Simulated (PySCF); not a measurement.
Gas-phase reaction: Cd + 2 F ⇌ CdF2

Method: PySCF energies plus ideal-gas RRHO corrections (1 bar). † marks an energy on the PBE0/def2-TZVP geometry and frequencies. CCSD(T) freezes the core. Open shells (unrestricted): F (multiplicity 2, electronic degeneracy 6); the rest are closed-shell singlets. Spin-orbit splitting is ignored; it lowers the true energy and changes the entropy of F. B3LYP is the form with VWN-RPA correlation. Cd: scalar-relativistic def2 core potential, no spin-orbit coupling. CCSD(T) isn't extrapolated to the basis-set limit; its ΔH°(298 K) is -591.2 kJ in def2-SVP and -625.1 kJ in def2-TZVPP. The harmonic model lacks anharmonicity and excited electronic states, which grow with temperature; levels with a mode under 35 cm⁻¹ are left out.

ΔH° and ΔS° at 298 K: B3LYP/def2-TZVP† -623 kJ, -226 J/K; BLYP/def2-TZVP† -647 kJ, -226 J/K; CCSD(T)/def2-SVP† -591 kJ, -226 J/K.

**Question.** With the heat capacities included, give log10 K (1 bar) at 500, 800, 1200, 1800, 2000 K from B3LYP/def2-TZVP†, BLYP/def2-TZVP†, CCSD(T)/def2-SVP†.

**Answer.** 
| T (K) | B3LYP/def2-TZVP† | BLYP/def2-TZVP† | CCSD(T)/def2-SVP† |
|---|---|---|---|
| 500 | 53.3 | 55.8 | 49.9 |
| 800 | 28.8 | 30.4 | 26.7 |
| 1200 | 15.2 | 16.2 | 13.8 |
| 1800 | 6.1 | 6.8 | 5.2 |
| 2000 | 4.3 | 4.9 | 3.5 |
